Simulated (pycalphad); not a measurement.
Source of the numbers: pycalphad with the COST 507 light-alloy database (1999); pressure 1 atm. These are 1990s assessments: newer ones move some temperatures and phases. Kinetics are ignored, which matters at the lower temperatures.

Task: How does the equilibrium phase assembly of Cu-96.6Y (at.%) change on cooling from 2000 K to 500 K?

Result: 
```tsv
T (K)	phases above	phases below
1736.6	liquid	hcp + liquid
1070.0	hcp + liquid	CUY + hcp
```
Changes were sought between steps of 25 K, so a narrower field can be missed.

Database names, with the compositions (at.%) that they take in these runs: CUY: Cu 50 Y 50.
